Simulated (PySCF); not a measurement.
Computed shifts of a molecule C2H8O2Si, PySCF with B3LYP/pcSseg-1, GIAO, gas phase, atoms alike by connectivity averaged where their shifts nearly agree, in ppm (number of nuclei): ²⁹Si: -31.6 (1). ¹³C: 66.8 (1), 22.8 (1). ¹H: 4.96 (1), 4.88 (1), 4.34 (1), 4.03 (1), 1.84 (1), 1.62 (3). References: ²⁹Si against TMS (σ = 338.7 ppm); ¹⁷O against H2O (σ = 333.8 ppm); ¹³C against TMS (σ = 181.3 ppm); ¹H against TMS (σ = 31.68 ppm), references at their B3LYP-D3(BJ)/def2-TZVP geometries, non-relativistic. Coordinates come from a r2SCAN-D4/def2-SVP optimisation. Other conformers were not sampled.

**Question.** Identify the compound among the candidates.
A. OCCO[SiH3]
B. CCO[SiH2]O
C. OCC[SiH2]O
D. COCO[SiH3]

**Answer.** B, CCO[SiH2]O
